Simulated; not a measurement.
DFT, PBE, plane waves, the program's default PAW files: S, atoms displaced (from the phase in space group 15, mp-557376) (S20), 20 atoms. Basis and mesh were picked for this test and aren't claimed converged.

```json
{
  "cell": "8.29, 8.29, 8.58 Å; 102.6, 102.6, 77.4°",
  "distance_to_the_nearest_atom": "1.98 to 2.09 Å",
  "task": "single point",
  "k mesh": "2×2×2",
  "hamiltonian.xc": "pbe",
  "kind_of_files": "paw",
  "scf.occupations.method": "fermi_dirac",
  "scf.occupations.width": "0.05 eV",
  "output.forces": "true",
  "binding of workers (--pin)": "off",
  "k-point pools (--kpoint-pools)": "1",
  "memory maximum (--max-ram)": "8GiB",
  "accuracy": "medium (default)",
  "basis.precision": "auto (default)",
  "basis.xc_grid": "2 (default)",
  "scf.mixing.algorithm": "auto (default)",
  "scf.mixing.preconditioner": "auto (default)",
  "scf.convergence.dr2_threshold": "5.52163e-07 (default)",
  "scf.lower_state_search": "light (default)",
  "k-points after symmetry": "8",
  "bands_at_the_start": "80",
  "electrons": "120",
  "plane waves at Γ": "10781",
  "cutoff (eV)": "420",
  "FFT grid": "60×60×60",
  "symmetry_operations": "1"
}
```

One run each.

All on 4 threads. Base settings, kept where nothing else is said: scf.eigensolver.kind = auto (default), scf.eigensolver.mixed_precision = false (default), scf.eigensolver.cushion = auto (default), scf.eigensolver.full_accuracy = false (default), scf.algorithm = auto (default) (scf.eigensolver.max_subspace_factor, scf.eigensolver.real_solve not set). The settings tried:
- scf.eigensolver.mixed_precision = true
- the base settings
- scf.eigensolver.kind = davidson, scf.eigensolver.mixed_precision = true
- scf.eigensolver.kind = davidson, scf.eigensolver.max_subspace_factor = 6
- scf.eigensolver.real_solve = false
- scf.algorithm = direct_min
- scf.eigensolver.kind = davidson, scf.eigensolver.max_subspace_factor = 2
- scf.eigensolver.kind = davidson
- scf.algorithm = density_mixing
- scf.eigensolver.full_accuracy = true
- scf.eigensolver.kind = davidson, scf.eigensolver.cushion = true

### Question
Name the extremes by applications of H to a band: fewest, most, and any that don't converge.

### Answer
Fewest applications of H to a band, with those close behind: the base settings (9925); scf.algorithm = density_mixing (9925); scf.eigensolver.real_solve = false (9942). Most among those that reach the base run's result: scf.algorithm = direct_min (34688). All converged.

| setting | applications of H to a band | SCF iterations (all cycles of the run, searches included) | end |
|---|---|---|---|
| the base settings | 9925 | 7 | converged |
| scf.algorithm = density_mixing | 9925 | 7 | converged |
| scf.eigensolver.real_solve = false | 9942 | 7 | converged |
| scf.eigensolver.kind = davidson, scf.eigensolver.max_subspace_factor = 6 | 14014 | 7 | converged |
| scf.eigensolver.kind = davidson, scf.eigensolver.mixed_precision = true | 14083 | 7 | converged |
| scf.eigensolver.mixed_precision = true | 14083 | 7 | converged |
| scf.eigensolver.kind = davidson | 14126 | 7 | converged |
| scf.eigensolver.kind = davidson, scf.eigensolver.cushion = true | 15083 | 7 | converged |
| scf.eigensolver.kind = davidson, scf.eigensolver.max_subspace_factor = 2 | 15213 | 7 | converged |
| scf.eigensolver.full_accuracy = true | 24167 | 7 | converged |
| scf.algorithm = direct_min | 34688 | 8 | converged |

An iteration's cost differs between solvers, so these counts don't give the time.

Keys are those of the program.
